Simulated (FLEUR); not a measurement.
Worked example: self-consistent single point of C (R-3m, 2 atoms in the cell) in FLEUR.

Level of theory: PBE, all-electron FLAPW (FLEUR), scalar-relativistic valence.

The change in words: lattice scaled by 0.98; Kmax: 4 1/bohr → 2.37 1/bohr; Gmax: 20 1/bohr → 11.9 1/bohr; GmaxXC: 20 1/bohr → 11.9 1/bohr. Reference geometry:
```yaml
crystal:
  lattice:
    - [0.00000, 1.79242, 1.79242]
    - [1.79242, 0.00000, 1.79242]
    - [1.79242, 1.79242, 0.00000]
  atoms:
    - { symbol: C, position: [0.00805, 0.00805, 0.00805] }
    - { symbol: C, position: [0.25000, 0.25000, 0.25000] }
```

Reference input (self-consistent single point, DFT, PBE, all-electron FLAPW (FLEUR), scalar-relativistic valence): Kmax = 4 1/bohr; GmaxXC = 20 1/bohr; xcFunctional = pbe; jspins = 1; l_soc = F; mode = hist; fermiSmearingEnergy = 0.00036749 Htr; mesh (inpgen div1-3) = 4 4 4; inpgen gamma flag = true; Gmax = 20 1/bohr; numbands = 0; maxIterBroyd = 25. This run's input differs from it in these lines:

```diff
@@ -3,5 +3,5 @@
 &input film=f /
--0.0000000000 3.3871791208 3.3871791208
-3.3871791208 -0.0000000000 3.3871791208
-3.3871791208 3.3871791208 -0.0000000000
+-0.0000000000 3.3194362187 3.3194362187
+3.3194362187 0.0000000000 3.3194362187
+3.3194362187 3.3194362187 0.0000000000
 1.0
@@ -23,3 +23,3 @@
    <calculationSetup>
-      <cutoffs Kmax="4.0" Gmax="20.0" GmaxXC="20.0" numbands="0"/>
+      <cutoffs Kmax="2.37" Gmax="11.9" GmaxXC="11.9" numbands="0"/>
       <scfLoop itmax="80" minDistance="0.00001" maxIterBroyd="25" imix="Anderson" alpha="0.05" precondParam="0.0" spinf="2.0"/>
@@ -43,5 +43,5 @@
          <bravaisMatrix>
-            <row-1>    0.0000000000000000     3.3871791207999999     3.3871791207999999</row-1>
-            <row-2>    3.3871791207999999     0.0000000000000000     3.3871791207999999</row-2>
-            <row-3>    3.3871791207999999     3.3871791207999999     0.0000000000000000</row-3>
+            <row-1>    0.0000000000000000     3.3194362186999999     3.3194362186999999</row-1>
+            <row-2>    3.3194362186999999     0.0000000000000000     3.3194362186999999</row-2>
+            <row-3>    3.3194362186999999     3.3194362186999999     0.0000000000000000</row-3>
          </bravaisMatrix>
```

The program printed (abridged):

```
      Welcome to FLEUR        (www.flapw.de)
      MaX-Release 8.1          (www.max-centre.eu)

 ========== k-point set info ==========
 Selected k-point list: default-1
 k-point list type: mesh
 4 x 4 x 4
 Number of k points: 13

 ------------Calculation Setup---------------------------
 Number of basis functions:           52
 Error for k-point            9
**************FLEUR-Error*****************
Error message: Diagonalization via LAPACK failed(zhegvx/dsygvx)
Error number: 64
Error from PE:0/1
 Last known location:
```

The program stopped with an error. 

The starting cell has typed, rounded lattice constants, without a prior relaxation at this level. Its lattice was rescaled by up to half a per cent. One atom was moved a little off its site on purpose. For this run, on top of that: lattice scaled by 0.98. Values depend on the basis (sphere radii, cutoffs, local orbitals), which need not be converged.
